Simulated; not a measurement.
# Li on Fe(100): change of the work function, part 2 of 3

Aim: the work function of Fe(100) at several coverages of Li (hollow site), and the dipole that each adsorbate carries.

Plane-wave DFT, PBE, built-in PAW (the session's first sound run).

So far, work function, upper face (eV): step 2 (the clean slab) 3.86; step 3 (21 atoms, coverage 0.25 ML, cell 2x2) 2.86.

### Step 4. Adsorbate added, k-mesh 5×5×1, coverage 0.5 ML

System of this step: Li/Fe(100). The cell holds 22 atoms: 20 Fe and 2 Li. Cell: a = 5.740 Å, b = 5.740 Å, c = 25.462 Å, α = 90.0°, β = 90.0°, γ = 90.0°. Vacuum lies along c.

Another coverage, to see how the dipoles act on each other as their distance changes.

input.yaml reads:

```yaml
crystal:
  lattice:
    - [5.74, 0.0, 0.0]
    - [0.0, 5.74, 0.0]
    - [0.0, 0.0, 25.4615723836]
  atoms:
    - { symbol: Fe, position: [0.0, 0.0, 0.3534738493], spin: 2.97 }
    - { symbol: Fe, position: [0.25, 0.25, 0.4098332909], spin: 2.38 }
    - { symbol: Fe, position: [0.0, 0.0, 0.465519171], spin: 2.5 }
    - { symbol: Fe, position: [0.25, 0.25, 0.522025061], spin: 2.31 }
    - { symbol: Fe, position: [0.0, 0.0, 0.5748083629], spin: 2.92 }
    - { symbol: Fe, position: [0.0, 0.5, 0.3534738493], spin: 2.97 }
    - { symbol: Fe, position: [0.25, 0.75, 0.4098332909], spin: 2.38 }
    - { symbol: Fe, position: [0.0, 0.5, 0.465519171], spin: 2.5 }
    - { symbol: Fe, position: [0.25, 0.75, 0.522025061], spin: 2.31 }
    - { symbol: Fe, position: [0.0, 0.5, 0.5748083629], spin: 2.92 }
    - { symbol: Fe, position: [0.5, 0.0, 0.3534738493], spin: 2.97 }
    - { symbol: Fe, position: [0.75, 0.25, 0.4098332909], spin: 2.38 }
    - { symbol: Fe, position: [0.5, 0.0, 0.465519171], spin: 2.5 }
    - { symbol: Fe, position: [0.75, 0.25, 0.522025061], spin: 2.31 }
    - { symbol: Fe, position: [0.5, 0.0, 0.5748083629], spin: 2.92 }
    - { symbol: Fe, position: [0.5, 0.5, 0.3534738493], spin: 2.97 }
    - { symbol: Fe, position: [0.75, 0.75, 0.4098332909], spin: 2.38 }
    - { symbol: Fe, position: [0.5, 0.5, 0.465519171], spin: 2.5 }
    - { symbol: Fe, position: [0.75, 0.75, 0.522025061], spin: 2.31 }
    - { symbol: Fe, position: [0.5, 0.5, 0.5748083629], spin: 2.92 }
    - { symbol: Li, position: [0.25, 0.25, 0.6465261507] }
    - { symbol: Li, position: [0.75, 0.75, 0.6465261507] }
magnetization:
  spin_polarized: true
kpoints:
  mp_grid: { grid: [5, 5, 1] }
hamiltonian:
  xc: pbe
scf:
  occupations: { method: fermi_dirac, width: 0.1 }
  convergence: { dr2_threshold: 1.0e-08 }
efield:
  axis: 3
  dipole_correction: true
  ramp_position: 0.97
  ramp_width: 0.06
relax:
  f_tol: 0.02
  max_steps: 60
  constraints: [{ sites: [0, 1, 5, 6, 10, 11, 15, 16] }]
output:
  bader: true
  dos: { projected: true, e_range: [-8, 4] }
  write_potential: true
  write_density: true
  volumetric_format: npy
```

The run is started by

```sh
dft run input.yaml --threads 4 --pin off --max-ram 12288MiB --backend cpu --events-out ev --progress --plain --runs-dir out
```

It took 8.4 min on 4 threads of Arm Neoverse V2, shared host; peak memory 4.9 GiB.

The steps of the relaxation:

| step | energy less that of the first step (eV) | largest force component (eV/Å) |
| --- | --- | --- |
| 1 | 0.0000 | 0.1950 |
| 2 | -0.0060 | 0.1117 |
| 3 | -0.0083 | 0.0342 |
| 4 | -0.0085 | 0.0028 |

Forces are held to the 16 operations that the run works with; a distortion that breaks them can't arise in this run.

The atoms that moved most (Å):

| atom | dx | dy | dz | length |
| --- | --- | --- | --- | --- |
| Fe5 | 0.000 | 0.000 | -0.017 | 0.017 |
| Fe10 | 0.000 | 0.000 | -0.017 | 0.017 |
| Fe15 | 0.000 | 0.000 | -0.017 | 0.017 |
| Fe20 | 0.000 | 0.000 | -0.017 | 0.017 |
| Fe9 | 0.000 | 0.000 | -0.015 | 0.015 |
| Fe14 | 0.000 | 0.000 | -0.015 | 0.015 |
| Fe19 | 0.000 | 0.000 | 0.013 | 0.013 |
| Fe4 | 0.000 | 0.000 | 0.013 | 0.013 |

The relaxed structure:

```xyz
22
Lattice="5.7400 0.0000 0.0000 0.0000 5.7400 0.0000 0.0000 0.0000 25.4616" Properties=species:S:1:pos:R:3
Fe    0.0000    0.0000    9.0000
Fe    1.4350    1.4350   10.4350
Fe    0.0000    0.0000   11.8529
Fe    1.4350    1.4350   13.3045
Fe    0.0000    0.0000   14.6182
Fe    0.0000    2.8700    9.0000
Fe    1.4350    4.3050   10.4350
Fe    0.0000    2.8700   11.8529
Fe    1.4350    4.3050   13.2768
Fe    0.0000    2.8700   14.6182
Fe    2.8700    0.0000    9.0000
Fe    4.3050    1.4350   10.4350
Fe    2.8700    0.0000   11.8529
Fe    4.3050    1.4350   13.2768
Fe    2.8700    0.0000   14.6182
Fe    2.8700    2.8700    9.0000
Fe    4.3050    4.3050   10.4350
Fe    2.8700    2.8700   11.8529
Fe    4.3050    4.3050   13.3045
Fe    2.8700    2.8700   14.6182
Li    1.4350    1.4350   16.4731
Li    4.3050    4.3050   16.4731
```

Numbers from this step:

```yaml
energy_at_zero_smearing: -90009.3465 eV
total_moment: 51.39 μB
work_function_upper_face: 2.577 eV
work_function_lower_face: 3.838 eV
dipole_along_the_normal: 0.2296 e·Å
step_between_the_vacuum_levels: -1.261 eV
```

The density of states has structure finer than the step of the table below, so its rows give means over 0.25 eV, whole bins alone (the curve runs from -8 to 1.98 eV). Peaks (eV: height): total -1.560: 67.4, -1.350: 67.3, -1.200: 82.7, -1.140: 74.8, -0.990: 75.6, -0.900: 82.4, 1.860: 67.4; up -3.610: 53.4, -3.550: 45.4, -3.190: 52.1, -1.200: 60.7, -1.140: 53.2, -0.990: 53.2, -0.900: 58.0; down -1.590: 41.7, -1.230: 38.2, 0.000: 35.8, 1.320: 36.6, 1.440: 35.8, 1.740: 42.4, 1.860: 64.7.

The density of states by energy, zero at the Fermi level; means over each step; values in states/eV a cell:

| energy (eV) | total | up | down |
| --- | --- | --- | --- |
| -7.75 | 0.804 | 0.667 | 0.136 |
| -7.50 | 1.31 | 0.621 | 0.685 |
| -7.25 | 1.60 | 0.983 | 0.614 |
| -7.00 | 1.87 | 0.869 | 1.01 |
| -6.75 | 1.25 | 0.454 | 0.792 |
| -6.50 | 0.778 | 0.348 | 0.430 |
| -6.25 | 2.97 | 2.74 | 0.224 |
| -6.00 | 3.23 | 0.704 | 2.53 |
| -5.75 | 3.28 | 2.41 | 0.864 |
| -5.50 | 2.31 | 1.10 | 1.21 |
| -5.25 | 4.86 | 3.35 | 1.51 |
| -5.00 | 3.51 | 2.60 | 0.911 |
| -4.75 | 9.52 | 6.93 | 2.58 |
| -4.50 | 15.1 | 13.1 | 1.96 |
| -4.25 | 17.0 | 15.8 | 1.23 |
| -4.00 | 23.3 | 19.8 | 3.49 |
| -3.75 | 21.0 | 16.3 | 4.67 |
| -3.50 | 29.9 | 24.7 | 5.18 |
| -3.25 | 37.6 | 32.9 | 4.67 |
| -3.00 | 26.6 | 21.3 | 5.33 |
| -2.75 | 37.3 | 27.9 | 9.42 |
| -2.50 | 41.2 | 27.4 | 13.9 |
| -2.25 | 29.5 | 18.5 | 11.0 |
| -2.00 | 27.8 | 19.4 | 8.43 |
| -1.75 | 36.2 | 25.4 | 10.8 |
| -1.50 | 43.1 | 21.9 | 21.2 |
| -1.25 | 57.9 | 36.2 | 21.8 |
| -1.00 | 63.3 | 38.0 | 25.3 |
| -0.75 | 38.5 | 20.6 | 17.9 |
| -0.50 | 26.9 | 13.6 | 13.4 |
| -0.25 | 23.5 | 13.0 | 10.5 |
| 0.00 | 26.2 | 6.83 | 19.3 |
| 0.25 | 23.8 | 5.40 | 18.4 |
| 0.50 | 20.1 | 3.62 | 16.4 |
| 0.75 | 22.9 | 4.11 | 18.8 |
| 1.00 | 22.2 | 4.48 | 17.7 |
| 1.25 | 27.6 | 2.86 | 24.8 |
| 1.50 | 30.1 | 5.80 | 24.3 |
| 1.75 | 38.9 | 3.63 | 35.3 |

Projected DOS per atom over height of the atomic layer and energy from the Fermi level. Layers: Fe4 Fe4 Fe4 Fe4 Fe4 Li2 from below.

Values in states/eV, 22 rows by 6 columns, each cell a mean:
```
1.29 1.91 2.01 2.02 1.47 0.44
1.67 1.54 1.31 1.36 0.98 0.34
1.39 0.70 0.81 0.67 1.41 0.31
1.81 0.45 0.68 0.42 1.42 0.28
1.32 0.83 0.84 0.97 1.53 0.28
0.94 1.63 1.42 1.83 1.03 0.17
1.68 3.13 2.94 3.09 2.02 0.44
1.83 2.92 2.47 2.83 2.25 0.13
2.11 1.45 1.37 1.09 1.88 0.13
2.14 1.22 1.36 1.25 2.37 0.13
2.52 1.21 1.42 1.29 1.99 0.11
1.72 1.31 1.82 1.50 1.71 0.05
1.33 1.18 0.80 1.06 1.04 0.04
1.05 0.96 1.06 0.97 0.99 0.06
0.46 0.69 0.93 0.72 0.51 0.05
0.15 0.25 0.25 0.26 0.16 0.01
0.12 0.20 0.15 0.19 0.13 0.02
0.11 0.20 0.17 0.19 0.13 0.02
0.06 0.12 0.11 0.12 0.07 0.01
0.03 0.09 0.13 0.10 0.04 0.00
0.03 0.09 0.12 0.10 0.04 0.00
0.01 0.04 0.06 0.04 0.02 0.00
```
Columns: height of the atomic layer (Å) from 9 to 16.5 (not evenly spaced); rows upwards: energy from the Fermi level (eV) from -7.96 to 1.95.

Projected DOS per atom, spin up over height of the atomic layer and energy from the Fermi level. Layers: Fe4 Fe4 Fe4 Fe4 Fe4 Li2 from below.

Ten even steps from '_' (0.00 states/eV) to '@' (2.19 states/eV), each cell a mean:
```
__________..
__________..
____________
__..__..____
__..::::____
..==--++::__
::@@%%@@==__
==%%**##++__
##--==::**__
##::--::%%__
@@--==--**__
##==**++**__
++==::----__
==--==--==__
..::--::..__
____________
____________
____________
____________
____________
____________
____________
```
Columns: height of the atomic layer (Å) from 9 to 16.5 (not evenly spaced); rows upwards: energy from the Fermi level (eV) from -7.96 to 1.95.

Projected DOS per atom, spin down over height of the atomic layer and energy from the Fermi level. Layers: Fe4 Fe4 Fe4 Fe4 Fe4 Li2 from below.

Values in states/eV, 22 rows by 6 columns, each cell a mean:
```
1.21 1.79 1.90 1.90 1.34 0.21
1.57 1.42 1.19 1.22 0.85 0.12
1.27 0.54 0.69 0.50 1.28 0.12
1.68 0.22 0.52 0.19 1.28 0.13
1.18 0.43 0.36 0.42 1.32 0.13
0.64 0.68 0.62 0.64 0.55 0.12
1.03 1.06 1.10 1.01 1.07 0.38
0.88 1.10 1.07 1.23 1.02 0.06
0.38 0.59 0.43 0.56 0.46 0.02
0.50 0.69 0.59 0.66 0.43 0.05
0.33 0.42 0.47 0.56 0.46 0.05
0.16 0.28 0.34 0.29 0.19 0.03
0.15 0.21 0.30 0.23 0.17 0.03
0.10 0.11 0.14 0.11 0.11 0.03
0.09 0.14 0.12 0.14 0.11 0.02
0.03 0.06 0.05 0.06 0.04 0.00
0.06 0.10 0.07 0.09 0.07 0.01
0.06 0.11 0.09 0.11 0.07 0.01
0.01 0.03 0.04 0.03 0.01 0.00
0.02 0.06 0.08 0.06 0.02 0.00
0.01 0.04 0.05 0.04 0.02 0.00
0.00 0.01 0.02 0.01 0.00 0.00
```
Columns: height of the atomic layer (Å) from 9 to 16.5 (not evenly spaced); rows upwards: energy from the Fermi level (eV) from -7.96 to 1.95.

Site moment by atom:

| atom | site moment (μB) |
| --- | --- |
| Fe1 | 2.97 |
| Fe2 | 2.37 |
| Fe3 | 2.47 |
| Fe4 | 2.30 |
| Fe5 | 2.72 |
| Fe6 | 2.97 |
| Fe7 | 2.38 |
| Fe8 | 2.47 |
| Fe9 | 2.24 |
| Fe10 | 2.72 |
| Fe11 | 2.97 |
| Fe12 | 2.38 |
| Fe13 | 2.47 |
| Fe14 | 2.24 |
| Fe15 | 2.72 |
| Fe16 | 2.97 |
| Fe17 | 2.37 |
| Fe18 | 2.47 |
| Fe19 | 2.30 |
| Fe20 | 2.72 |
| Li21 | -0.02 |
| Li22 | -0.02 |

The relaxation took 4 steps and lowered the energy by 0.0085 eV; the largest force on the free atoms ends at 0.0028 eV/Å.

The covered face has 2.58 eV, -1.28 eV against the clean one; the bare back face has moved by +0.01 eV, a measure of how thin the slab is.

### Step 5. Adsorbate added, k-mesh 10×10×1, coverage 1 ML

System of this step: Li/Fe(100). The cell holds 6 atoms: 5 Fe and 1 Li. Cell: a = 2.870 Å, b = 2.870 Å, c = 25.462 Å, α = 90.0°, β = 90.0°, γ = 90.0°. Vacuum lies along c.

input.yaml, the sections that differ from step 4:

```yaml
crystal:
  lattice:
    - [2.87, 0.0, 0.0]
    - [0.0, 2.87, 0.0]
    - [0.0, 0.0, 25.4615723836]
  atoms:
    - { symbol: Fe, position: [0.0, 0.0, 0.3534738493], spin: 2.97 }
    - { symbol: Fe, position: [0.5, 0.5, 0.4098332909], spin: 2.38 }
    - { symbol: Fe, position: [0.0, 0.0, 0.465519171], spin: 2.5 }
    - { symbol: Fe, position: [0.5, 0.5, 0.522025061], spin: 2.31 }
    - { symbol: Fe, position: [0.0, 0.0, 0.5748083629], spin: 2.92 }
    - { symbol: Li, position: [0.5, 0.5, 0.6465261507] }
kpoints:
  mp_grid: { grid: [10, 10, 1] }
relax:
  f_tol: 0.02
  max_steps: 60
  constraints: [{ sites: [0, 1] }]
output:
  bader: true
  write_potential: true
  write_density: true
  volumetric_format: npy
# magnetization, hamiltonian, scf, efield: as in step 4
```

Run time: 57 s. Hardware: 4 threads; peak memory 0.79 GiB.

Step by step:

| step | energy less that of the first step (eV) | largest force component (eV/Å) |
| --- | --- | --- |
| 1 | 0.0000 | 0.1025 |
| 2 | -0.0030 | 0.0633 |
| 3 | -0.0034 | 0.0168 |

Forces are held to the 8 operations that the run works with; a distortion that breaks them can't arise in this run.

The atoms that moved most (Å):

| atom | dx | dy | dz | length |
| --- | --- | --- | --- | --- |
| Li6 | 0.000 | 0.000 | -0.076 | 0.076 |
| Fe5 | 0.000 | 0.000 | -0.021 | 0.021 |
| Fe4 | 0.000 | 0.000 | -0.012 | 0.012 |

Final coordinates:

```cif
data_structure
_symmetry_space_group_name_H-M 'P 1'
_symmetry_Int_Tables_number 1
_cell_length_a 2.8700
_cell_length_b 2.8700
_cell_length_c 25.4616
_cell_angle_alpha 90.000
_cell_angle_beta 90.000
_cell_angle_gamma 90.000
_cell_volume 209.72
loop_
_atom_site_label
_atom_site_type_symbol
_atom_site_fract_x
_atom_site_fract_y
_atom_site_fract_z
_atom_site_occupancy
Fe1 Fe 0.00000 0.00000 0.35347 1
Fe2 Fe 0.50000 0.50000 0.40983 1
Fe3 Fe 0.00000 0.00000 0.46562 1
Fe4 Fe 0.50000 0.50000 0.52156 1
Fe5 Fe 0.00000 0.00000 0.57398 1
Li6 Li 0.50000 0.50000 0.64353 1
```

Running mean over 1.435 Å of the planar mean; the ramp of the sawtooth is left out. The electron's electrostatic potential energy less the Fermi level by z:

| z (Å) | electron's electrostatic potential energy less the Fermi level (eV) |
| --- | --- |
| 3.0 | 3.85 |
| 3.5 | 3.85 |
| 4.0 | 3.85 |
| 4.5 | 3.84 |
| 5.0 | 3.84 |
| 5.5 | 3.83 |
| 6.0 | 3.80 |
| 6.5 | 3.71 |
| 7.0 | 3.41 |
| 7.5 | 2.44 |
| 8.0 | -0.888 |
| 8.5 | -5.86 |
| 9.0 | -9.01 |
| 9.5 | -9.59 |
| 10.0 | -9.59 |
| 10.5 | -9.61 |
| 11.0 | -9.68 |
| 11.5 | -9.66 |
| 12.0 | -9.61 |
| 12.5 | -9.64 |
| 13.0 | -9.72 |
| 13.5 | -10.2 |
| 14.0 | -10.5 |
| 14.5 | -9.69 |
| 15.0 | -7.08 |
| 15.5 | -3.72 |
| 16.0 | -2.28 |
| 16.5 | -2.14 |
| 17.0 | -0.844 |
| 17.5 | 1.19 |
| 18.0 | 2.28 |
| 18.5 | 2.73 |
| 19.0 | 2.92 |
| 19.5 | 2.99 |
| 20.0 | 3.02 |
| 20.5 | 3.03 |
| 21.0 | 3.03 |
| 21.5 | 3.03 |
| 22.0 | 3.03 |

The relaxation took 3 steps and lowered the energy by 0.0034 eV; the largest force on the free atoms ends at 0.017 eV/Å.

The covered face has 3.03 eV, -0.82 eV against the clean one; the bare back face has moved by +0.02 eV, a measure of how thin the slab is.

### Step 6. Work function against coverage

This step: plane-wave DFT, PBE, built-in PAW; work function against coverage.

The runs are now put side by side.

This step gave:

| Property | Result |
| --- | --- |
| work function of the clean face | 3.856 eV |
| largest change of the work function | -1.280 eV |

The work function of the covered face by coverage:

| coverage (adsorbates/nm²) | work function of the covered face (eV) |
| --- | --- |
| 0.00 | 3.86 |
| 3.04 | 2.86 |
| 6.07 | 2.58 |
| 12.14 | 3.03 |

The dipole per adsorbate comes from the change of the cell's dipole. Coverage, by row:

| coverage (1/nm²) | coverage (ML) | work function (eV) | change (eV) | dipole per adsorbate, positive end outwards (debye) | mean height of the added atoms over the highest substrate atom (Å) |
| --- | --- | --- | --- | --- | --- |
| 3.035 | 0.25 | 2.861 | -0.9953 | 0.869 | 1.771 |
| 6.07 | 0.5 | 2.577 | -1.28 | 0.563 | 1.855 |
| 12.14 | 1 | 3.034 | -0.822 | 0.183 | 1.771 |

### Step 7. The 0.25 ML cell at another level of theory, cutoff 420 eV, functional LDA

This step: plane-wave DFT, LDA, built-in PAW.

System of this step: Li/Fe(100). The cell holds 21 atoms: 20 Fe and 1 Li. Cell: a = 5.740 Å, b = 5.740 Å, c = 25.462 Å, α = 90.0°, β = 90.0°, γ = 90.0°. Vacuum lies along c.

The geometry is kept and the functional is LDA.

input.yaml reads:

```yaml
crystal:
  lattice:
    - [5.74, 0.0, 0.0]
    - [0.0, 5.74, 0.0]
    - [0.0, 0.0, 25.4615723836]
  atoms:
    - { symbol: Fe, position: [0.0, 0.0, 0.3534738493], spin: 2.5 }
    - { symbol: Fe, position: [0.25, 0.25, 0.4098332909], spin: 2.5 }
    - { symbol: Fe, position: [0.0018506395, 0.0018506395, 0.4655046268], spin: 2.5 }
    - { symbol: Fe, position: [0.25, 0.25, 0.5244410639], spin: 2.5 }
    - { symbol: Fe, position: [-0.0076279225, -0.0076279225, 0.5744192642], spin: 2.5 }
    - { symbol: Fe, position: [0.0, 0.5, 0.3534738493], spin: 2.5 }
    - { symbol: Fe, position: [0.25, 0.75, 0.4098332909], spin: 2.5 }
    - { symbol: Fe, position: [0.0018506395, 0.4981493605, 0.4655046268], spin: 2.5 }
    - { symbol: Fe, position: [0.25, 0.75, 0.5217200792], spin: 2.5 }
    - { symbol: Fe, position: [-0.0076279225, 0.5076279225, 0.5744192642], spin: 2.5 }
    - { symbol: Fe, position: [0.5, 0.0, 0.3534738493], spin: 2.5 }
    - { symbol: Fe, position: [0.75, 0.25, 0.4098332909], spin: 2.5 }
    - { symbol: Fe, position: [0.4981493605, 0.0018506395, 0.4655046268], spin: 2.5 }
    - { symbol: Fe, position: [0.75, 0.25, 0.5217200792], spin: 2.5 }
    - { symbol: Fe, position: [0.5076279225, -0.0076279225, 0.5744192642], spin: 2.5 }
    - { symbol: Fe, position: [0.5, 0.5, 0.3534738493], spin: 2.5 }
    - { symbol: Fe, position: [0.75, 0.75, 0.4098332909], spin: 2.5 }
    - { symbol: Fe, position: [0.4981493605, 0.4981493605, 0.4655046268], spin: 2.5 }
    - { symbol: Fe, position: [0.75, 0.75, 0.5201939614], spin: 2.5 }
    - { symbol: Fe, position: [0.5076279225, 0.5076279225, 0.5744192642], spin: 2.5 }
    - { symbol: Li, position: [0.25, 0.25, 0.6439938466] }
magnetization:
  spin_polarized: true
kpoints:
  mp_grid: { grid: [5, 5, 1] }
hamiltonian:
  xc: lda
scf:
  occupations: { method: fermi_dirac, width: 0.1 }
  convergence: { dr2_threshold: 1.0e-08 }
efield:
  axis: 3
  dipole_correction: true
  ramp_position: 0.97
  ramp_width: 0.06
output:
  write_potential: true
  write_density: true
  volumetric_format: npy
```

Elapsed: 4 min, on 4 threads; peak memory 4.6 GiB.

This step gave:

- energy at zero smearing: -88585.6907 eV
- total moment: 50.71 μB
- work function, upper face: 3.037 eV
- work function, lower face: 4.213 eV
- dipole along the normal: 0.2141 e·Å
- step between the vacuum levels: -1.176 eV

Site moment by atom:

| atom | site moment (μB) |
| --- | --- |
| Fe1 | 2.90 |
| Fe2 | 2.25 |
| Fe3 | 2.38 |
| Fe4 | 2.23 |
| Fe5 | 2.70 |
| Fe6 | 2.90 |
| Fe7 | 2.27 |
| Fe8 | 2.38 |
| Fe9 | 2.16 |
| Fe10 | 2.70 |
| Fe11 | 2.90 |
| Fe12 | 2.27 |
| Fe13 | 2.38 |
| Fe14 | 2.16 |
| Fe15 | 2.70 |
| Fe16 | 2.90 |
| Fe17 | 2.28 |
| Fe18 | 2.38 |
| Fe19 | 2.13 |
| Fe20 | 2.70 |
| Li21 | 0.00 |

The work function comes to 3.04 eV, +0.18 eV from the first level.

### Step 8. The 0.25 ML cell at another level of theory, cutoff 500 eV, functional r2SCAN

This step: plane-wave DFT, r2SCAN, built-in PAW.

The geometry is kept and the functional is r2SCAN; other changes against the main runs: cutoff 420 → 500.

Edit input.yaml of step 7 so:

```diff
@@ -32,3 +32,3 @@
 hamiltonian:
-  xc: lda
+  xc: r2scan
 scf:
```

Wall time 7.7 min (4 threads); peak memory 7 GiB.

Numbers from this step:

- energy at zero smearing: -89913.2363 eV
- total moment: 57.01 μB
- work function, upper face: 2.927 eV
- work function, lower face: 3.742 eV
- dipole along the normal: 0.1484 e·Å
- step between the vacuum levels: -0.8151 eV

Site moment by atom:

| atom | site moment (μB) |
| --- | --- |
| Fe1 | 3.22 |
| Fe2 | 2.74 |
| Fe3 | 2.84 |
| Fe4 | 2.75 |
| Fe5 | 3.10 |
| Fe6 | 3.22 |
| Fe7 | 2.75 |
| Fe8 | 2.84 |
| Fe9 | 2.70 |
| Fe10 | 3.10 |
| Fe11 | 3.22 |
| Fe12 | 2.75 |
| Fe13 | 2.84 |
| Fe14 | 2.70 |
| Fe15 | 3.10 |
| Fe16 | 3.22 |
| Fe17 | 2.76 |
| Fe18 | 2.84 |
| Fe19 | 2.66 |
| Fe20 | 3.10 |
| Li21 | -0.02 |

The work function comes to 2.93 eV, +0.07 eV from the first level.

### Step 9. The 0.25 ML cell at another level of theory, cutoff 420 eV, functional revpbe

This step: plane-wave DFT, revPBE, built-in PAW.

The geometry is kept and the functional is revPBE.

Edit input.yaml of step 8 so:

```diff
@@ -32,3 +32,3 @@
 hamiltonian:
-  xc: r2scan
+  xc: revpbe
 scf:
```

Run time: 3 min. Hardware: 4 threads; peak memory 4.6 GiB.

The work function comes to 2.76 eV, -0.10 eV from the first level.

### Step 10. The 0.25 ML cell at another level of theory, cutoff 420 eV, functional RPBE

This step: plane-wave DFT, RPBE, built-in PAW.

The geometry is kept and the functional is RPBE.

Edit input.yaml of step 9 so:

```diff
@@ -32,3 +32,3 @@
 hamiltonian:
-  xc: revpbe
+  xc: rpbe
 scf:
```

It took 3 min on 4 threads; peak memory 4.6 GiB; 11 min of CPU time.

The work function comes to 2.78 eV, -0.08 eV from the first level.

### Step 11. Side by side

Times are for 4 threads of Arm Neoverse V2, shared host. The runs compared:

| no. | functional | work function, upper face (eV) | dipole along the normal (e·Å) | time | memory (GiB) |
| --- | --- | --- | --- | --- | --- |
| 1 | lda | 3.037 | 0.2141 | 4 min | 4.6 |
| 2 | r2scan | 2.927 | 0.1484 | 7.7 min | 7.0 |
| 3 | revpbe | 2.764 | 0.1647 | 3 min | 4.6 |
| 4 | rpbe | 2.782 | 0.1592 | 3 min | 4.6 |

(Part 2 of 3 ends here.)

[Logs are printed without paths, hosts, clocks, repeated set-up lines and the standing remarks that a program may print on its own settings, such as how far it seeks lower states.]

[Hosts, paths, dates, database ids (printed as entryN), source tags and the programs' standing remarks are cut or masked in the printed files.]

[Maps of the electrostatic potential energy from the program leave out the sawtooth potential of an applied field or a dipole correction, so their vacuum need not be flat; planar profiles and work functions include it.]

[The density of states shown here was stored with 400 of the rows of the run's finer table, so its peaks can read low, often by over a quarter, or be missed, and its means over a window can be off by a tenth or more.]
